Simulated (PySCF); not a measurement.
Gas-phase reaction: 2 H3SiCCH + C4H8 (trans-2-butene) → 2 CH3SiH + 2 C3H4 (propyne)

Energies from PySCF, thermal terms from the rigid-rotor harmonic-oscillator model, ideal gas at 1 bar. † marks an energy on the PBE0/def2-TZVP geometry and frequencies; other levels use their own. MP2 and CCSD(T) freeze the core. All species are closed-shell singlets. CH3SiH: computed as isolated molecules; such fragments, hydroxides, amides, oligomers or adducts are transient or little studied in the gas. MP2 isn't extrapolated to the basis-set limit. CCSD(T) isn't extrapolated to the basis-set limit.

| level | ΔH°(298 K), kJ |
|---|---|
| BLYP/def2-TZVP† | (withheld) |
| CCSD(T)/def2-SVP† | (withheld) |
| M06-2X/def2-TZVP† | 310 |
| MP2/def2-SVP† | 347 |
| PBE0/def2-SVP† | 313 |
| PBE0/def2-TZVP | (withheld) |

Problem. Some entries are withheld; supply them.

Solution. 
- BLYP/def2-TZVP†, ΔH°(298 K), kJ: 300
- CCSD(T)/def2-SVP†, ΔH°(298 K), kJ: 323
- PBE0/def2-TZVP, ΔH°(298 K), kJ: 318
